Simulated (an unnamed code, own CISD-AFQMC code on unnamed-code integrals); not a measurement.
HBF, SMILES `[BH-]F` (excited triplet) (charge -1, multiplicity 3). This triplet is an excited state, 0.67 eV above the relaxed singlet at the level frozen-core CCSD(T)/aug-cc-pVTZ // B3LYP-D3(BJ)/def2-TZVPD (unnamed code).

Z-matrix (Å, degrees):
```
B
F 1 1.4003
H 1 1.2108 2 121.13
```
Charge -1, spin multiplicity 3.

Frozen-core correlation energies in aug-cc-pVDZ at a geometry from B3LYP-D3(BJ)/def2-TZVPD, on an HF energy of -124.66184 Ha (<S^2> = 2.00). Wave-function levels are from the unnamed code, the walk from an own CISD-AFQMC code on the unnamed code integrals (time step 0.005/Ha, trial state from CCSD amplitudes, largest double 0.05).

| level | correlation energy (mHa) |
|---|---|
| MP2 | -283.4 |
| CCSD | -297.6 |
| CCSD(T) | -305.3 |
| CCSDT(Q) | -306.5 |

What correlation energy does phaseless AFQMC give, and where does it lie among these levels?

-306.2 ± 0.3 mHa (one standard error). AFQMC minus each level: MP2 -22.8 mHa, CCSD -8.6 mHa, CCSD(T) -0.8 mHa, CCSDT(Q) +0.4 mHa.
